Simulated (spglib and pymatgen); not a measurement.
The cell below is in an arbitrary setting: basis, origin, orientation and order of atoms are not standard.

```xyz
20
Lattice="6.6523 0.0000 -10.0765 6.6523 5.2687 0.0000 6.6523 -5.2687 -10.0765" Properties=species:S:1:pos:R:3 pbc="T T T"
C      8.9096    -2.0495    -9.5312
C     13.1020     0.5848   -10.3476
C     14.5832     3.2192   -12.5435
C     11.2570    -2.0495   -12.3736
C     17.4069     0.5848   -17.5817
C      9.7759    -4.6839   -14.5695
C     12.2358    -2.0495   -15.3859
C      7.4285     0.5848    -7.3353
Re    12.8176    -2.0495   -13.5669
Re    12.5202    -4.6839   -18.6052
Re    15.8463     0.5848   -16.3884
Re     9.4914    -2.0495   -11.3501
Sm    14.5201     0.5848   -12.8236
Sm    11.1940     0.5848   -12.0934
Sm     8.9153     0.5848    -9.4090
Sm     5.5892     0.5848    -5.4316
Sm     3.1180    -2.0495    -4.3707
Sm    14.1438    -2.0495   -17.1317
Sm    10.8177     3.2192    -7.7853
Sm    13.0964     3.2192   -10.4698
```

Question: Reduce this cell to its standard setting and name the space group.

Answer: Orthorhombic, point group mmm, Pearson symbol oP20; the primitive cell holds 20 atoms. Sites, in one of the equivalent choices of origin:

Space group Pnma (No. 62); a = 6.6523 Å, b = 5.2687 Å, c = 10.0765 Å, α = β = γ = 90.00°

```csv
atom,site,symmetry,x,y,z
Sm,4c,.m.,0.0283,0.2500,0.7138
Sm,4c,.m.,0.1857,0.2500,0.0526
Re,4c,.m.,0.2277,0.2500,0.3600
C,4c,.m.,0.4622,0.2500,0.2416
C,4c,.m.,0.1849,0.7500,0.0405
```

Structure: Materials Project mp-978850, relaxed with DFT. Analysis: spglib and pymatgen, 0.01 Å.
